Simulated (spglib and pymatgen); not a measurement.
**Tm$_{3}$Ir: a form to analyse**

The cell below is in an arbitrary setting: basis, origin, orientation and order of atoms are not standard.

```yaml
crystal:
  lattice:
    - [2.86637, -4.06919, 3.93953]
    - [-1.63422, 7.25449, 8.68229]
    - [-1.04089, -10.91154, -0.28513]
  atoms:
    - { symbol: Ir, position: [0.91203, 0.22569, 0.87492] }
    - { symbol: Ir, position: [0.97973, 0.72569, 0.37492] }
    - { symbol: Ir, position: [0.18847, 0.94925, 0.09848] }
    - { symbol: Ir, position: [0.25617, 0.44925, 0.59848] }
    - { symbol: Tm, position: [0.17659, 0.37292, 0.02215] }
    - { symbol: Tm, position: [0.49909, 0.16167, 0.49960] }
    - { symbol: Tm, position: [0.64749, 0.01327, 0.85120] }
    - { symbol: Tm, position: [0.87649, 0.16167, 0.12220] }
    - { symbol: Tm, position: [0.29171, 0.51327, 0.35120] }
    - { symbol: Tm, position: [0.14331, 0.66167, 0.99960] }
    - { symbol: Tm, position: [0.52071, 0.66167, 0.62220] }
    - { symbol: Tm, position: [0.66911, 0.51327, 0.97380] }
    - { symbol: Tm, position: [0.74749, 0.80202, 0.95125] }
    - { symbol: Tm, position: [0.02489, 0.01327, 0.47380] }
    - { symbol: Tm, position: [0.42071, 0.87292, 0.52215] }
    - { symbol: Tm, position: [0.99161, 0.30202, 0.45125] }
```

Task: Reduce this cell to its standard setting and name the space group.

Result: Orthorhombic, point group mmm, Pearson symbol oP16; the primitive cell holds 16 atoms. Sites, in one of the equivalent choices of origin:

Space group Pnma (No. 62); a = 7.1238 Å, b = 8.9405 Å, c = 6.3478 Å, α = β = γ = 90.00°

```csv
atom,site,symmetry,x,y,z
Tm,8d,1,0.1758,0.0613,0.1779
Tm,4c,.m.,0.0354,0.2500,0.6221
Ir,4c,.m.,0.3882,0.2500,0.4662
```

Structure: Materials Project mp-1188237, relaxed with DFT. Worked out with spglib and pymatgen to 0.01 Å.
